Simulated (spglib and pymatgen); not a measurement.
Simulated powder pattern, Cu Kα1, λ = 1.54056 Å (kinematic, ideal powder, no thermal factors, no anomalous dispersion; the 14 strongest lines at most, above 1 %, up to 2θ = 90°):

```csv
2θ (°),I/Imax (%)
12.95,24
19.64,11
22.52,24
27.35,15
29.50,100
30.37,13
38.14,37
45.97,32
49.70,22
54.32,12
55.57,15
61.22,8.9
74.91,12
75.65,10
```

**Question.** Pick the candidate that matches the pattern.
A. Cs3CoBr5, I4/mcm (No. 140), a = b = 9.7106 Å, c = 15.1113 Å, α = β = γ = 90.00°
B. CsSrBr3, Pnma (No. 62), a = 8.5067 Å, b = 11.7924 Å, c = 8.2123 Å, α = β = γ = 90.00°
C. CsBi2Br7, P-1 (No. 2), a = 7.6731 Å, b = 9.7598 Å, c = 10.6923 Å, α = 76.01°, β = 83.64°, γ = 76.33°
D. Cs3Er2Br9, R-3c, hexagonal axes (No. 167), a = b = 13.6654 Å, c = 19.5488 Å, α = β = 90.00°, γ = 120.00°

**Answer.** D, Cs3Er2Br9, R-3c, hexagonal axes (No. 167), a = b = 13.6654 Å, c = 19.5488 Å, α = β = 90.00°, γ = 120.00°

Other candidates: CsSrBr3, DFT-relaxed, Materials Project mp-1213104; Cs3CoBr5, DFT-relaxed, Materials Project mp-29287; CsBi2Br7, DFT-relaxed, Materials Project mp-1105273.

The structure is the DFT-relaxed one (GGA, GGA+U or r2SCAN) of Materials Project entry mp-1193312. (spglib and pymatgen; tolerance 0.01 Å.)
